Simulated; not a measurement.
Input file for the program: R-B3LYP/def2-TZVPPD on C3H6 (SMILES C=CC) with ghost functions, monomers drawn apart or pushed together. Files ending in .json are basis or fitting sets from the Basis Set Exchange.

Input for the program:
```yaml
crystal:
  periodic: [false, false, false]
  atoms:
    - {symbol: C, position_ang: [0.96307357, -0.88730648, 4.94577042]}
    - {symbol: C, position_ang: [0.38640726, 0.30735204, 4.98683316]}
    - {symbol: C, position_ang: [-1.08095805, 0.55087156, 5.13521064]}
    - {symbol: H, position_ang: [0.38191766, -1.79984994, 5.02084686]}
    - {symbol: H, position_ang: [2.03400913, -0.99775061, 4.83428492]}
    - {symbol: H, position_ang: [1.01003987, 1.19323257, 4.90253755]}
    - {symbol: H, position_ang: [-1.46650366, 1.12130155, 4.28567859]}
    - {symbol: H, position_ang: [-1.63659019, -0.38555673, 5.20193235]}
    - {symbol: H, position_ang: [-1.29110223, 1.13980307, 6.03255914]}
basis:
  gaussian:
    orbitals: def2-TZVPPD.json
    ghost_atoms:
      - {symbol: P, position_ang: [0.07020666, 0.08265394, 0.12188907]}
      - {symbol: H, position_ang: [-0.71456912, -0.96664229, 0.66022884]}
      - {symbol: H, position_ang: [-0.17766690, -0.29773530, -1.22451767]}
      - {symbol: H, position_ang: [1.27750538, -0.65327445, 0.20408377]}
hamiltonian:
  xc: {name: B3LYP}
scf: {lower_state_search: off}
```

**Question.** Give the final energy of this run.

**Answer.** -117.9604 hartree.

**Question.** How many basis functions does it have, and what does it roughly cost on one machine?

**Answer.** 312 functions; around 7 core-seconds (rough).
